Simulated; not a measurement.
# Bands, cutoff and cost in G0W0 for SnGeH2 (chair-type functionalised monolayer)

Wanted: a G0W0 gap for SnGeH2 (chair-type functionalised monolayer) that is converged in bands and cutoff, or an estimate of the limit.

Program: an electronic-structure code. Level of theory: G0W0 on PBE, plane waves, PAW; PAW set soft_1. Results are calculated unless marked as measured.

### 1. The structure

The cell holds 4 atoms: 1 Ge, 1 Sn and 2 H. Cell: a = 4.397 Å, b = 4.397 Å, c = 31.300 Å, α = 90.0°, β = 90.0°, γ = 120.0°. Vacuum lies along c.

The structure was relaxed with PBE. The runs that relaxed it are not among those shown. The Coulomb interaction is cut off across the vacuum.

### 2. 166 empty bands, screening to 27 eV

G0W0 replaces the xc potential by the self-energy, built once from these orbitals. Only a window of levels is corrected, while the sums run over the empty bands that the input names. This step takes PAW set soft_1 files.

Input file input.yaml:

```yaml
crystal:
  lattice:
    - [4.397073052, 0.0, 0.0]
    - [-2.198536526, 3.8079769653, 0.0]
    - [0.0, 0.0, 31.3]
  atoms:
    - { symbol: Ge, position: [0.3333333333, 0.6666666667, 0.5153142298] }
    - { symbol: Sn, position: [0.6666666667, 0.3333333333, 0.4904890664] }
    - { symbol: H, position: [0.3333333333, 0.6666666667, 0.5649653993] }
    - { symbol: H, position: [0.6666666667, 0.3333333333, 0.4350346007] }
  periodic: [true, true, false]
kpoints:
  mp_grid: { grid: [6, 6, 1] }
hamiltonian:
  xc: pbe
  pseudopotentials: { kind: paw, paw: { folder: soft_1 } }
scf:
  occupations: { method: fixed }
gw:
  n_empty_bands: 166
  ecut_chi: 27.0
  qp_bands: [v2, c2]
  qp_kpoints: band_edges
  screening: { model: contour_deformation }
```

Command:

```sh
$ dft run input.yaml --threads 8 --pin off --max-ram 17510MiB --backend cpu --events-out ev --progress --plain --runs-dir out
```

Numbers of over 12 decimals in the logs are rounded to 6 here.

Log:

```text
Engine: dft, x86_64-unknown-linux-gnu
Pseudopotentials: kind: paw
Pseudopotential: Ge, paw, valence charge 14, recommended cutoff 420 eV (normal), soft_1/Ge.paw
Pseudopotential: Sn, paw, valence charge 14, recommended cutoff 420 eV (normal), soft_1/Sn.paw
Pseudopotential: H, paw, valence charge 1, recommended cutoff 420 eV (normal), soft_1/H.paw
Functional definition: PBE
  parameter kappa = 0.804
  parameter beta = 0.066725
  exchange = pbe_x(kappa = kappa, mu = beta*pi^2/3)
  correlation = pbe_c(beta = beta)
Crystal: 4 atoms, lattice volume = 524.086 Å³
Basis set: ecut = 420 eV, 10383 PW (Γ)
Bands: 19, of which v1, the nominal top of the filled ones, is band 15 counted from 1 (14 counted from 0)
Symmetry: 6 space group operations
Space group: P3m1 (ITA 156), of the structure as read, at distance tolerance 8.1e-5 Å
k-points: 7 of 36 (time reversal used)
Non-local potential: Ge, projectors of the file, l = 0: 2, l = 1: 2, l = 2: 3, l = 3: 1
Non-local potential: Sn, projectors of the file, l = 0: 2, l = 1: 2, l = 2: 2, l = 3: 1
Non-local potential: H, projectors of the file, l = 0: 2, l = 1: 1
PAW form: soft (Blöchl's): semilocal exchange-correlation on the pseudo side does not see the compensation charge
PAW one-centre angular grid: Ge, 590 points (default); XC on 64 Gauss nodes
PAW one-centre angular grid: Sn, 590 points (default); XC on 64 Gauss nodes
PAW one-centre angular grid: H, 110 points (default); XC on 64 Gauss nodes
Initial density: superposition of atomic densities (neutral atoms: chi_scale 0, normalization atom)
Initial wavefunctions: pseudopotential atomic-orbital guess
Functional: x = pbe(κ = 0.804, μ = 0.219515), c = pbe(β = 0.066725)
SCF iter   1: F=—  HF=-10350.926644 eV  |F-HF|=—  |Δ(HF+E_count)|=         —  Δρ=1.97e-2  dr2=1.99e0  ethr=3.10e-3  ⟨swp⟩=5.9  Hψ=682  notcnv=0  defer=13
preconditioner: auto → Resta (q_TF=auto, 1.694 Å⁻¹)  ε∞=1.3  [insulator: Δε(μ)=0.696 eV  Ē_g=8.738 eV  n_scr=34 (ndim 8)  ℏωp=5.1 eV  f_vac=0.790  ε∞_Penn≈1.3  vacuum switching on, ρ_ref=5.5e-3 e/Å³]
SCF iter   2: F=—  HF=-10350.403279 eV  |F-HF|=—  |Δ(HF+E_count)|=   5.23e-1  Δρ=7.34e-3  dr2=2.90e-1  ethr=3.10e-3  ⟨swp⟩=3.3  Hψ=259  notcnv=0  defer=12
SCF iter   3: F=—  HF=-10350.352376 eV  |F-HF|=—  |Δ(HF+E_count)|=   5.09e-2  Δρ=2.16e-3  dr2=1.10e-1  ethr=9.67e-4  ⟨swp⟩=4.1  Hψ=232  notcnv=0  defer=12
SCF iter   4: F=—  HF=-10350.335260 eV  |F-HF|=—  |Δ(HF+E_count)|=   1.71e-2  Δρ=1.02e-3  dr2=2.03e-2  ethr=3.68e-4  ⟨swp⟩=4.4  Hψ=240  notcnv=0  defer=12
SCF iter   5: F=—  HF=-10350.332262 eV  |F-HF|=—  |Δ(HF+E_count)|=   3.00e-3  Δρ=3.98e-4  dr2=1.10e-3  ethr=6.77e-5  ⟨swp⟩=3.4  Hψ=223  notcnv=0  defer=14
SCF iter   6: F=—  HF=-10350.332354 eV  |F-HF|=—  |Δ(HF+E_count)|=   9.22e-5  Δρ=1.03e-4  dr2=4.30e-5  ethr=3.66e-6  ⟨swp⟩=4.4  Hψ=294  notcnv=0  defer=14
SCF iter   7: F=—  HF=-10350.332357 eV  |F-HF|=—  |Δ(HF+E_count)|=   3.76e-6  Δρ=1.70e-5  dr2=2.08e-6  ethr=1.43e-7  ⟨swp⟩=2.1  Hψ=240  notcnv=0  defer=14
SCF iter   8: F=—  HF=-10350.332358 eV  |F-HF|=—  |Δ(HF+E_count)|=   5.28e-7  Δρ=6.10e-6  dr2=2.72e-7  ethr=6.93e-9  ⟨swp⟩=3.0  Hψ=261  notcnv=0  defer=14
SCF iter   9: F=-10350.332358 eV  HF=-10350.332358 eV  |F-HF|=2.85e-8  |Δ(HF+E_count)|=   3.49e-8  Δρ=1.89e-6  dr2=1.72e-8  ethr=3.33e-10  ⟨swp⟩=13.9  Hψ=716  notcnv=0
SCF 1 converged in 9 iterations: F = -10350.332358 eV  dr2 = 1.72e-8
  greatest PAW one-centre occupation: 0.998 electrons in one spin orbital (limit 2), on the Ge atom at site 0 (counted from 0), in its partial waves of l = 2
NSCF: frozen V_eff on 7 k-points
G₀W₀ screening: q 1/7
[... further progress lines ...]
SCF converged after 9 iterations
Free energy (F): -10350.332358 eV
Harris-Foulkes:  -10350.332358 eV  (|F-HF|=2.85e-8)
Internal energy: -10350.332358 eV  (E = F + TS)
E sigma→0 (E₀):  -10350.332358 eV
Fermi energy:    -4.967247 eV
--- Per-component energies (eV) ---
  E_band       = -640.181914
  E_kinetic    = 285.536857
  E_local      = -37291.526137  (includes V_loc(G=0)·N_el)
  E_nonlocal   = 364.179419
  E_hartree    = 18393.272962
  E_xc         = -213.242016
  E_vxc        = -165.607892  (∫ρ·V_xc dr)
  E_paw        = -6385.596114  (= ΣΔE_a)
  E_vpaw       = -619.309480  (= ΣTr[D̂ρ^β])
  E_aug_tail   = -0.001499  (compensation charges beyond the density's cutoff)
  E_ewald      = 14497.044171
  E_smearing   = -0.000000  (= −TS)
  E_closure    = -0.000000  (closes the sum)
  Σ components = -10350.332358   (vs F -10350.332358, Δ=0.00e0)
--- Band table (eV; the first three rows and the last of 7) ---
  k-point 0: bands = [... 11 lower, -10.6569, -7.2343, -4.9672, -4.9672, -4.3584, -1.2106, -1.1677, -1.1677]
  k-point 1: bands = [... 11 lower, -10.7338, -7.2883, -6.7606, -5.4099, -2.9576, -1.2366 (-1.2366°), -0.9747, -0.3682]
  k-point 2: bands = [... 11 lower, -11.2481, -8.0153, -7.3667, -6.0367, -3.1018, -1.0078, -0.5994, 0.4554]
  k-point 6: bands = [... 11 lower, -12.1599, -7.9204, -7.7018, -7.5603, -0.7769, -0.7682, -0.7656, 0.7168]
  ° read free of the cell's end (the report's vacuum.weakly_bound_levels)
--- G₀W₀: contour deformation, 7 samples at zero and on the imaginary axis and 2 off it, 36 q-points, 166 empty bands' worth ---
  eigenvalues of the whole cell's RPA ε∞ on this k-mesh (on a slab, of 1 + 4πα/V) = 1.1195, 13.2241, 13.2241; static W/v taken at q = 0 is 0.304132
  gw.qp_kpoints: band_edges: 5 of 7 stored k-points solved, in 1 pass; an edge of the gap read off the rows below is read off those points alone
    valence top: of the k-points left out ik 5 came nearest to being solved in a further pass, in band 15 (counted from 1, as in the quasiparticle table): it holds the edge there only if its correction is more favourable than any solved in that band by at least 2.003 eV; those differ by 0.161 eV
    conduction bottom: of the k-points left out ik 5 came nearest to being solved in a further pass, in band 16 (counted from 1, as in the quasiparticle table): it holds the edge there only if its correction is more favourable than any solved in that band by at least 2.398 eV; those differ by 0.150 eV
  `?` marks the rows in doubt; gw_qp.tsv's column doubts and the gw_qp event give each row's grounds
    ik  band        ε_KS         Σx   Σc(E_QP)       V_xc       Z   E_QP_lin       E_QP  E_QP is
     0    14     -4.9672   -14.4191     1.2867   -13.2326  0.6340    -4.8685    -4.8670  root
     0    15     -4.9672   -14.4191     1.2867   -13.2326  0.6340    -4.8685    -4.8670  root
     0    16     -4.3584   -10.1822    -2.6440   -13.3852  0.6434    -3.6956    -3.7994  root ?
     0    17     -1.2106    -4.0000    -2.8709    -7.2957  0.6648    -0.7438    -0.7857  root
     1    14     -6.7606   -14.3138     1.8617   -12.4139  0.6014    -6.7990    -6.7988  root
     1    15     -5.4099   -14.2142     1.4201   -12.8428  0.6290    -5.3616    -5.3612  root
     1    16     -2.9576    -8.9897    -3.0314   -12.5555  0.6343    -2.3384    -2.4232  root
     1    17     -1.2366    -6.0303    -3.2990    -9.7907  0.6399    -0.7227    -0.7754  root
     2    14     -7.3667   -15.5788     2.9651   -12.2429  0.6096    -7.7666    -7.7376  root
     2    15     -6.0367   -14.1556     1.7035   -12.4346  0.6214    -6.0542    -6.0542  root
     2    16     -3.1018    -7.6588    -3.1140   -11.2147  0.6386    -2.6134    -2.6600  root
     2    17     -1.0078    -5.0776    -3.4425    -8.9777  0.6413    -0.4975    -0.5502  root
     3    14     -7.4879   -15.4803     2.9817   -12.1283  0.6077    -7.8873    -7.8581  root
     3    15     -6.2837   -14.1581     1.8211   -12.2970  0.6183    -6.3239    -6.3237  root
     3    16     -3.2192    -7.7236    -3.0961   -11.2528  0.6385    -2.7419    -2.7861  root
     3    17     -1.2899    -4.5147    -3.3132    -8.1756  0.6456    -0.9174    -0.9424  root
     4    14     -7.3478   -15.4171     2.9138   -12.1413  0.6066    -7.7349    -7.7098  root
     4    15     -6.3024   -13.8000     1.7180   -12.0216  0.6160    -6.3633    -6.3628  root
     4    16     -1.8362    -8.5691    -3.6125   -12.7651  0.6181    -1.1257    -1.2527  root ?
     4    17     -1.3858    -5.8282    -3.2830    -9.5141  0.6367    -0.9475    -0.9828  root
```

It took 16 s on 8 threads of INTEL XEON PLATINUM 8581C at 2.10GHz (Emerald Rapids), shared host; peak memory 3.2 GiB.

Numbers from this step:

```
bands summed                                 : 181
plane waves in the screening matrix          : 153
q-points in the mesh                         : 36
G0W0 gap on the mesh                         : 1.068 eV
k of the valence top                         : 0, 0, 0
k of the conduction bottom                   : 0, 0, 0
starting gap on the mesh                     : 0.6089 eV
Z at the valence top                         : 0.6340
Z at the conduction bottom                   : 0.6434
least direct G0W0 gap on the computed points : 1.068 eV
```

The gap on the mesh goes from 0.61 eV to 1.07 eV, a correction of +0.46 eV. The program marks an edge row as in doubt. Between the two edge states, bare exchange in place of the xc potential would open the gap by 4.39 eV, and correlation takes back 3.93 eV.

### 3. 472 empty bands, screening to 54 eV

Bands and screening cutoff are moved together, since each hides the error of the other.

input.yaml, as its differences from that of step 2:

```diff
@@ -19,4 +19,4 @@
 gw:
-  n_empty_bands: 166
-  ecut_chi: 27.0
+  n_empty_bands: 472
+  ecut_chi: 54.0
   qp_bands: [v2, c2]
```

Log:

```text
[...]
Crystal: 4 atoms, lattice volume = 524.086 Å³
Basis set: ecut = 420 eV, 10383 PW (Γ)
Bands: 19, of which v1, the nominal top of the filled ones, is band 15 counted from 1 (14 counted from 0)
[... 1 set-up line left out ...]
[...]
k-points: 7 of 36 (time reversal used)
[...]
SCF iter   1: F=—  HF=-10350.926644 eV  |F-HF|=—  |Δ(HF+E_count)|=         —  Δρ=1.97e-2  dr2=1.99e0  ethr=3.10e-3  ⟨swp⟩=5.9  Hψ=682  notcnv=0  defer=13
[...]
SCF iter   9: F=-10350.332358 eV  HF=-10350.332358 eV  |F-HF|=2.85e-8  |Δ(HF+E_count)|=   3.49e-8  Δρ=1.89e-6  dr2=1.72e-8  ethr=3.33e-10  ⟨swp⟩=13.9  Hψ=716  notcnv=0
SCF 1 converged in 9 iterations: F = -10350.332358 eV  dr2 = 1.72e-8
[...]
NSCF: frozen V_eff on 7 k-points
G₀W₀ screening: q 1/7
[... further progress lines ...]
SCF converged after 9 iterations
Free energy (F): -10350.332358 eV
[...]
Internal energy: -10350.332358 eV  (E = F + TS)
E sigma→0 (E₀):  -10350.332358 eV
Fermi energy:    -4.967247 eV
[...]
--- Band table (eV; the first three rows and the last of 7) ---
  k-point 0: bands = [... 11 lower, -10.6569, -7.2343, -4.9672, -4.9672, -4.3584, -1.2106, -1.1677, -1.1677]
  k-point 1: bands = [... 11 lower, -10.7338, -7.2883, -6.7606, -5.4099, -2.9576, -1.2366 (-1.2366°), -0.9747, -0.3682]
  k-point 2: bands = [... 11 lower, -11.2481, -8.0153, -7.3667, -6.0367, -3.1018, -1.0078, -0.5994, 0.4554]
  k-point 6: bands = [... 11 lower, -12.1599, -7.9204, -7.7018, -7.5603, -0.7769, -0.7682, -0.7656, 0.7168]
  ° read free of the cell's end (the report's vacuum.weakly_bound_levels)
[...]
0    14     -4.9672   -14.4191     0.9614   -13.2326  0.6294    -5.2011    -5.1923  root
     0    15     -4.9672   -14.4191     0.9614   -13.2326  0.6294    -5.2011    -5.1923  root
     0    16     -4.3584   -10.1822    -2.8346   -13.3852  0.6400    -3.9614    -3.9900  root
     0    17     -1.2106    -4.0000    -2.9655    -7.2957  0.6630    -0.8586    -0.8803  root
     1    14     -6.7606   -14.3138     1.6115   -12.4139  0.6036    -7.0668    -7.0490  root
     1    15     -5.4099   -14.2142     1.1158   -12.8428  0.6249    -5.6772    -5.6655  root
     1    16     -2.9576    -8.9897    -3.2288   -12.5555  0.6317    -2.5974    -2.6206  root
     1    17     -1.2366    -6.0303    -3.4518    -9.7907  0.6389    -0.9095    -0.9281  root
[...]
4    14     -7.3478   -15.4171     2.7571   -12.1413  0.6004    -7.9369    -7.8665  root
     4    15     -6.3024   -13.8000     1.4636   -12.0216  0.6129    -6.6369    -6.6172  root
     4    16     -1.8362    -8.5691    -3.7940   -12.7651  0.6161    -1.3966    -1.4341  root
     4    17     -1.3858    -5.8282    -3.4352    -9.5141  0.6362    -1.1205    -1.1351  root
```

Wall time 80 s (8 threads); peak memory 10 GiB.

This step gave:

| Property | Result |
| --- | --- |
| bands summed | 487 |
| plane waves in the screening matrix | 499 |
| q-points in the mesh | 36 |
| G0W0 gap on the mesh | 1.202 eV |
| k of the valence top | 0, 0, 0 |
| k of the conduction bottom | 0, 0, 0 |
| starting gap on the mesh | 0.6089 eV |
| Z at the valence top | 0.6294 |
| Z at the conduction bottom | 0.6400 |
| least direct G0W0 gap on the computed points | 1.202 eV |

Against the run with 6×6×1 mesh, 166 empty bands, screening to 27 eV, PAW set soft_1 files, the gap moves by +0.13 eV.

### 4. 1016 empty bands, screening to 90 eV

input.yaml, as its differences from that of step 3:

```diff
@@ -18,5 +18,6 @@
   occupations: { method: fixed }
+  convergence: { dr2_threshold: 1.0e-10 }
 gw:
-  n_empty_bands: 472
-  ecut_chi: 54.0
+  n_empty_bands: 1016
+  ecut_chi: 90.0
   qp_bands: [v2, c2]
```

Log:

```text
[...]
Crystal: 4 atoms, lattice volume = 524.086 Å³
Basis set: ecut = 420 eV, 10383 PW (Γ)
Bands: 19, of which v1, the nominal top of the filled ones, is band 15 counted from 1 (14 counted from 0)
[... 1 set-up line left out ...]
[...]
k-points: 7 of 36 (time reversal used)
[...]
3    17     -1.2900    -4.5148    -3.4899    -8.1756  0.6444    -1.1142    -1.1191  root
     4    14     -7.3479   -15.4171     2.6266   -12.1413  0.5975    -8.1030    -7.9971  root ?
     4    15     -6.3025   -13.8001     1.3325   -12.0216  0.6120    -6.7963    -6.7484  root
     4    16     -1.8362    -8.5692    -3.9518   -12.7652  0.6153    -1.5807    -1.5920  root
     4    17     -1.3858    -5.8281    -3.5368    -9.5139  0.6356    -1.2334    -1.2368  root
[key lines of the parts left out:]
SCF converged after 11 iterations
Free energy (F): -10350.332358 eV
Fermi energy:    -4.967307 eV
```

The job ended after 7 min (8 threads; peak memory 15 GiB; 50 min of CPU time).

This step gave:

```
bands summed                                 : 1031
plane waves in the screening matrix          : 1015
G0W0 gap on the mesh                         : 1.189 eV
k of the valence top                         : 0, 0, 0
k of the conduction bottom                   : 0, 0, 0
starting gap on the mesh                     : 0.6089 eV
least direct G0W0 gap on the computed points : 1.189 eV
```

Against the run with 6×6×1 mesh, 472 empty bands, screening to 54 eV, PAW set soft_1 files, the gap moves by −0.013 eV.

### 5. Changing the k mesh: 3×3×1 mesh, 472 empty bands, screening to 54 eV, PAW set soft_1 files

Only the mesh changes. It samples the long-range screening, which converges on its own terms. Bands and cutoff differ from the step before, so it is read against an earlier run that matches them.

input.yaml, as its differences from that of step 4:

```diff
@@ -12,3 +12,3 @@
 kpoints:
-  mp_grid: { grid: [6, 6, 1] }
+  mp_grid: { grid: [3, 3, 1] }
 hamiltonian:
@@ -18,6 +18,5 @@
   occupations: { method: fixed }
-  convergence: { dr2_threshold: 1.0e-10 }
 gw:
-  n_empty_bands: 1016
-  ecut_chi: 90.0
+  n_empty_bands: 472
+  ecut_chi: 54.0
   qp_bands: [v2, c2]
```

Log:

```text
[...]
Crystal: 4 atoms, lattice volume = 524.086 Å³
Basis set: ecut = 420 eV, 10383 PW (Γ)
Bands: 19, of which v1, the nominal top of the filled ones, is band 15 counted from 1 (14 counted from 0)
[... 1 set-up line left out ...]
[...]
k-points: 3 of 9 (time reversal used)
[...]
0    16     -4.3033    -9.4263    -3.6115   -13.3574  0.6676    -3.9742    -3.9837  root
     0    17     -1.1767    -3.9830    -3.0561    -7.1683  0.6852    -1.0457    -1.0475  root
     1    14     -7.3165   -15.5006     2.8722   -12.2339  0.6312    -7.7308    -7.7109  root
     1    15     -5.9586   -14.5133     1.8817   -12.4432  0.6515    -6.1500    -6.1469  root
     1    16     -3.0324    -7.2849    -3.7589   -11.1757  0.6680    -2.8991    -2.9005  root
     1    17     -0.9590    -5.0617    -3.6833    -8.8998  0.6624    -0.8020    -0.8042  root
[key lines of the parts left out:]
SCF converged after 9 iterations
Free energy (F): -10350.013486 eV
Fermi energy:    -4.885056 eV
```

Run time: 23 s. Hardware: 8 threads; peak memory 4.6 GiB; 2.6 min of CPU time.

Numbers from this step:

```
bands summed                                 : 487
plane waves in the screening matrix          : 499
G0W0 gap on the mesh                         : 1.032 eV
k of the valence top                         : 0, 0, 0
k of the conduction bottom                   : 0, 0, 0
starting gap on the mesh                     : 0.5817 eV
least direct G0W0 gap on the computed points : 1.032 eV
```

Against the run with 6×6×1 mesh, 472 empty bands, screening to 54 eV, PAW set soft_1 files, the gap moves by −0.17 eV, while the start moved by −0.03 eV.

### 6. Convergence and cost

Times are wall times on 8 threads of INTEL XEON PLATINUM 8581C at 2.10GHz (Emerald Rapids), shared host, good to a factor of about two.

```tsv
mesh	files	frequency	bands summed	cutoff (eV)	start (eV)	G0W0 (eV)	time	host memory (GiB)
6×6×1	PAW set soft_1	contour deformation	181	27	0.609	1.068	16 s	3.2
6×6×1	PAW set soft_1	contour deformation	487	54	0.609	1.202	80 s	10
6×6×1	PAW set soft_1	contour deformation	1031	90	0.609	1.189	7 min	15
3×3×1	PAW set soft_1	contour deformation	487	54	0.582	1.032	23 s	4.6
```

The parts of the quasiparticle energy at the two band edges (eV; QP = start + Σx + Σc − Vxc):

```tsv
run	edge	start	Σx	Σc	Vxc	Z	QP
181 bands	valence top	-4.97	-14.42	1.29	-13.23	0.63	-4.87
181 bands	conduction bottom	-4.36	-10.18	-2.64	-13.39	0.64	-3.80
487 bands	valence top	-4.97	-14.42	0.96	-13.23	0.63	-5.19
487 bands	conduction bottom	-4.36	-10.18	-2.83	-13.39	0.64	-3.99
1031 bands	valence top	-4.97	-14.42	0.79	-13.23	0.63	-5.36
1031 bands	conduction bottom	-4.36	-10.18	-3.02	-13.39	0.64	-4.17
```

### 7. Outcome

- 181 bands, 27 eV: 1.068 eV
- 487 bands, 54 eV: 1.202 eV
- 1031 bands, 90 eV: 1.189 eV
- mesh and start: 6×6×1, PBE

**Reading.** From 181 to 1031 bands the gap moves by +0.12 eV while the time grows 26-fold. Σc changes by −0.49 eV at the valence top and −0.37 eV at the conduction bottom, so the levels themselves move more than the gap between them. The gap turns back along the series, so no limit is drawn from it. On the 3×3×1 mesh in place of 6×6×1 the gap differs by −0.17 eV, of which −0.03 eV is already in the start. The mesh in the plane is coarse for a sheet; gap and any exciton binding can still move on denser ones. The many-body steps are scalar-relativistic: spin-orbit coupling is not in them.

[Paths, hosts, dates, memory and timing lines, banners, echoed tables and standing remarks are left out of the program output.]

[Logs are printed without paths, hosts, clocks, repeated set-up lines and the standing remarks that a program may print on its own settings, such as how far it seeks lower states.]

[Runs of the session that timed out or met a known fault of the program may be left out.]

[Cells called generated may have been cut or substituted from an entry of the Crystallography Open Database or the Materials Project.]

[Hosts, paths, dates, database ids (printed as entryN), source tags and the programs' standing remarks are cut or masked in the printed files.]
